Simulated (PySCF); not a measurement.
Gas-phase reaction: GeI4 + 6 H → GeH2 + 4 HI

Computed with PySCF (xtb for GFN2) and rigid-rotor harmonic-oscillator thermochemistry at 1 bar. † marks an energy on the PBE0/def2-TZVP geometry and frequencies; other levels use their own. MP2 and CCSD(T) freeze the core. Open shells (unrestricted): H (multiplicity 2); the rest are closed-shell singlets. GFN2 has no spin-polarisation term. I: scalar-relativistic def2 core potential, no spin-orbit coupling. Ge: all electrons, no relativistic terms. GeH2: computed as isolated molecules; such fragments, hydroxides, amides, oligomers or adducts are transient or little studied in the gas. MP2 isn't extrapolated to the basis-set limit; its ΔH°(298 K) is -737.7 kJ in def2-SVP and -744.7 kJ in def2-TZVPP. CCSD(T) isn't extrapolated to the basis-set limit. The harmonic model lacks anharmonicity and excited electronic states, which grow with temperature; levels with a mode under 35 cm⁻¹ are left out. Soft modes under 120 cm⁻¹ make the harmonic entropy rough for GeI4.

ΔH° and ΔS° at 298 K: CCSD(T)/def2-SVP† -867 kJ, -73 J/K; GFN2-xTB -1188 kJ, -79 J/K; MP2/def2-SVP† -738 kJ, -73 J/K; PBE0/def2-SVP† -819 kJ, -73 J/K; PBE0/def2-TZVP -820 kJ, -73 J/K.

Q: With the heat capacities included, give log10 K (1 bar) at 500, 1000, 1800, 2000, 2500 K from CCSD(T)/def2-SVP†, GFN2-xTB, MP2/def2-SVP†, PBE0/def2-SVP†, PBE0/def2-TZVP.

A: 
| T (K) | CCSD(T)/def2-SVP† | GFN2-xTB | MP2/def2-SVP† | PBE0/def2-SVP† | PBE0/def2-TZVP |
|---|---|---|---|---|---|
| 500 | 86.3 | 119.6 | 72.8 | 81.3 | 81.4 |
| 1000 | 39.5 | 56.0 | 32.8 | 37.0 | 37.1 |
| 1800 | 18.0 | 27.1 | 14.2 | 16.6 | 16.6 |
| 2000 | 15.2 | 23.4 | 11.8 | 14.0 | 14.0 |
| 2500 | 10.2 | 16.7 | 7.5 | 9.2 | 9.2 |
